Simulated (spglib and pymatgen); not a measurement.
Space group Cmcm (No. 63); a = 5.7572 Å, b = 12.9228 Å, c = 5.5699 Å, α = β = γ = 90.00°

| atom | site | symmetry | x | y | z |
|---|---|---|---|---|---|
| Sb | 4c | m2m | 0.0000 | 0.0754 | 0.7500 |
| Pb | 4c | m2m | 0.0000 | 0.6123 | 0.2500 |
| Br | 4c | m2m | 0.0000 | 0.2551 | 0.2500 |
| O | 8e | 2.. | 0.2250 | 0.0000 | 0.0000 |

Problem. List the strongest reflections for Mo Kα radiation (λ = 0.71073 Å).

Solution. Simulated powder pattern, Mo Kα, λ = 0.71073 Å (kinematic, ideal powder, no thermal factors, no anomalous dispersion; the 30 strongest lines at most, above 1 %, up to 2θ = 45°):

```
2θ (°)  I/Imax (%)          hkl
------  ----------  -----------
9.66           7.6        (021)
10.66           14        (111)
11.83          9.9        (130)
13.92          100        (131)
14.18           24        (200)
14.66           22        (002)
17.19          4.1        (221)
18.88          5.3        (132)
18.99          5.3        (060)
19.03          5.3        (240)
19.40          5.1        (042)
20.38          7.2        (061)
20.45           25        (202)
23.78          8.5        (260)
24.08          8.3        (062)
24.54           22        (331)
24.92          8.3        (261)
25.11           21        (133)
28.05          7.4        (262)
28.59          4.6        (400)
29.57          4.2        (004)
32.27          5.8  (402)+(044)
32.38          9.6        (333)
32.67          3.7        (263)
32.94          4.8        (204)
33.14          5.2        (192)
37.71          3.9        (462)
38.02          5.7        (531)
38.30          3.7        (264)
39.17          5.2        (135)
```

The structure is the DFT-relaxed one (GGA, GGA+U or r2SCAN) of Materials Project entry mp-1206466. By spglib and pymatgen, symprec 0.01 Å.
